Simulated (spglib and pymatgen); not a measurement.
# FeSi2: one structure

```cif
data_FeSi2
_chemical_formula_sum 'Fe1 Si2'
_space_group_name_H-M_alt 'P4/mmm'
_space_group_IT_number 123
_space_group_name_Hall '-P 4 2'
_cell_length_a 2.67941
_cell_length_b 2.67941
_cell_length_c 5.10487
_cell_angle_alpha 90.000
_cell_angle_beta 90.000
_cell_angle_gamma 90.000
loop_
_atom_site_label
_atom_site_type_symbol
_atom_site_symmetry_multiplicity
_atom_site_Wyckoff_symbol
_atom_site_fract_x
_atom_site_fract_y
_atom_site_fract_z
_atom_site_occupancy
Fe1 Fe 1 a 0.00000 0.00000 0.00000 1
Si1 Si 2 h 0.50000 0.50000 0.27140 1
```

Q: Which lines does a powder of this crystal give with Ag Kα radiation (λ = 0.560885 Å)?

A: Simulated powder pattern, Ag Kα, λ = 0.560885 Å (kinematic, ideal powder, no thermal factors, no anomalous dispersion; the 30 strongest lines at most, above 1 %, up to 2θ = 30°):

```
2θ (°)  d (Å)  I/Imax (%)    hkl
------  -----  ----------  -----
6.30    5.105          70  (001)
13.58   2.372          70  (101)
17.02   1.895          56  (110)
17.46   1.848         100  (102)
18.17   1.776          18  (111)
18.97   1.702         9.9  (003)
22.52   1.436         4.3  (103)
24.17   1.340          19  (200)
25.00   1.296         6.1  (201)
25.39   1.276         6.9  (004)
25.60   1.266          15  (113)
27.82   1.167          14  (211)
29.97   1.085          35  (212)
```

Structure: Materials Project mp-20738, relaxed with DFT. By spglib and pymatgen, symprec 0.01 Å.
